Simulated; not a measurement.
Input file for the program: R-B3LYP/def2-TZVPP on CH5AsBF (SMILES CB(F)[AsH2]), a point of a torsion scan.

Input for the program:
```yaml
crystal:
  periodic: [false, false, false]
  atoms:
    - {symbol: C, position_ang: [-1.03116068, 0.30589385, -0.39978365]}
    - {symbol: B, position_ang: [-0.25923330, -0.65615444, 0.58287322]}
    - {symbol: F, position_ang: [-0.46544275, -0.47838979, 1.88305052]}
    - {symbol: As, position_ang: [1.13343531, -2.03180617, 0.05601326]}
    - {symbol: H, position_ang: [-1.02685592, -0.03345490, -1.43427518]}
    - {symbol: H, position_ang: [-2.06413694, 0.45925432, -0.09069489]}
    - {symbol: H, position_ang: [-0.56061317, 1.29073815, -0.37882006]}
    - {symbol: H, position_ang: [0.31909308, -2.55895376, -1.08995633]}
    - {symbol: H, position_ang: [0.55540149, -3.07695245, 0.96171019]}
basis:
  gaussian:
    orbitals: def2-TZVPP
hamiltonian:
  xc: {name: B3LYP}
scf: {lower_state_search: off}
```

The head of its log:

```
WARN dft: RAYON_NUM_THREADS=1 ignored (pool sized by the plan → 1); use --threads N
Functional definition: B3LYP
these checks for a lower state are left out or cut short: stability, starts, cluster_reference, orbital_swaps, neighbouring_geometries, increment
integrals: 0.12 GiB planned
1216 factors; their error is unknown
mean field: 1.12 GiB planned
mean field evaluation 1: about -65350.7569 eV, gradient 5.9e1 eV
mean field evaluation 2: about -65346.7266 eV, gradient 7.0e1 eV
```

Problem. What total energy does the run end on?

Solution. -2401.8638 hartree.
